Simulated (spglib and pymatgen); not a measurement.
Simulated powder pattern, Co Kα, λ = 1.79026 Å (kinematic, ideal powder, no thermal factors, no anomalous dispersion; the 14 strongest lines at most, above 1 %, up to 2θ = 90°):

```
2θ (°)  I/Imax (%)
------  ----------
19.89           54
23.68           47
28.19           35
28.34           99
33.16           33
34.61           48
34.87           84
37.26          100
40.40           78
44.17           29
53.32           28
58.64           51
63.77           22
69.91           32
```

Q: Pick the candidate that matches the pattern.
(A) Cs2V4O9, P4₂/m (No. 84), a = b = 5.7316 Å, c = 15.2721 Å, α = β = γ = 90.00°
(B) CsV3O8, P2₁/m (No. 11), a = 5.0286 Å, b = 8.5390 Å, c = 8.2924 Å, α = γ = 90.00°, β = 96.76°
(C) Cs3V2Cl9, P6₃/mmc (No. 194), a = b = 7.3120 Å, c = 18.0542 Å, α = β = 90.00°, γ = 120.00°
(D) Cs2V4O9, I-42d (No. 122), a = b = 5.7306 Å, c = 30.5211 Å, α = β = γ = 90.00°

A: C, Cs3V2Cl9, P6₃/mmc (No. 194), a = b = 7.3120 Å, c = 18.0542 Å, α = β = 90.00°, γ = 120.00°

Other candidates: CsV3O8, DFT-relaxed, Materials Project mp-651814; Cs2V4O9, DFT-relaxed, Materials Project mp-28948; Cs2V4O9, DFT-relaxed, Materials Project mp-560444.

Structure: Materials Project mp-541084, relaxed with DFT. Analysis: spglib and pymatgen, 0.01 Å.
